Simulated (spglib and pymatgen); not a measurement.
The cell below is in an arbitrary setting: basis, origin, orientation and order of atoms are not standard.

```
BIr
1.0
    2.37064    -1.42645    -2.98426
   -0.58244    -1.61195    -3.69092
   -1.83746     2.37061     0.50831
B Ir
1 1
Direct
  0.35473   0.14320   0.23079
  0.52140   0.47654   0.06412
```

Problem. Determine the space group and list the independent atoms.

Solution. Hexagonal, point group -6m2, Pearson symbol hP2; the primitive cell holds 2 atoms. Sites, in one of the equivalent choices of origin:

Space group P-6m2 (No. 187); a = b = 3.042 Å, c = 2.703 Å, α = β = 90.00°, γ = 120.00°

```csv
atom,site,symmetry,x,y,z
B,1b,-6m2,0.0000,0.0000,0.5000
Ir,1e,-6m2,0.6667,0.3333,0.0000
```

The structure is the DFT-relaxed one (GGA, GGA+U or r2SCAN) of Materials Project entry mp-1183252. By spglib and pymatgen, symprec 0.01 Å.
